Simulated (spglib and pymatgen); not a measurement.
# La₂PBr₂ structure problem

```
La2PBr2
1.0
    4.26955     0.00000     0.00000
   -2.13478     3.69754     0.00000
    0.00000     0.00000    10.20334
La P Br
2 1 2
Direct
  0.33333   0.66667   0.83934
  0.66667   0.33333   0.16066
  0.00000   0.00000   0.00000
  0.66667   0.33333   0.65640
  0.33333   0.66667   0.34360
```

Problem. Compute the reciprocal basis b1, b2, b3 (a_i·b_j = 2π δ_ij).

Solution. rows in 1/Å:
```
1.4716  0.8496  0.0000
0.0000  1.6993  0.0000
0.0000  0.0000  0.6158
```

Zone volume 1.540 Å⁻³.

Problem. Reduce the Γ-centred 12×12×5 Monkhorst–Pack mesh by symmetry and time reversal: how many points are left?

Solution. 81 of 720.

The structure is the DFT-relaxed one (GGA, GGA+U or r2SCAN) of Materials Project entry mp-570988. Analysis: spglib and pymatgen, 0.01 Å.
